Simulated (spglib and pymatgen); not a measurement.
```
CELL_PARAMETERS angstrom
      4.83502     0.00000     0.00000
     -2.41751     4.18725     0.00000
      0.00000     0.00000     8.06042
ATOMIC_POSITIONS crystal
  Ta 0.66667 0.33333 0.93512
  Ta 0.33333 0.66667 0.06488
  Ta 0.33333 0.66667 0.43512
  Ta 0.66667 0.33333 0.56488
  Cr 0.17195 0.34391 0.75000
  Cr 0.82805 0.65609 0.25000
  Cr 0.82805 0.17195 0.25000
  Cr 0.17195 0.82805 0.75000
  Cr 0.65609 0.82805 0.75000
  Cr 0.34391 0.17195 0.25000
  Si 0.00000 0.00000 0.00000
  Si 0.00000 0.00000 0.50000
```

Problem. Write the same structure as an XYZ file.

Solution. 
```xyz
12
Lattice="4.8350 0.0000 0.0000 -2.4175 4.1873 0.0000 0.0000 0.0000 8.0604" Properties=species:S:1:pos:R:3 pbc="T T T"
Ta     2.4175     1.3958     7.5375
Ta     0.0000     2.7915     0.5230
Ta     0.0000     2.7915     3.5072
Ta     2.4175     1.3958     4.5532
Cr     0.0000     1.4400     6.0453
Cr     2.4175     2.7472     2.0151
Cr     3.5879     0.7200     2.0151
Cr    -1.1704     3.4672     6.0453
Cr     1.1704     3.4672     6.0453
Cr     1.2471     0.7200     2.0151
Si     0.0000     0.0000     0.0000
Si     0.0000     0.0000     4.0302
```

Structure: Materials Project mp-1218008, relaxed with DFT. By spglib and pymatgen, symprec 0.01 Å.
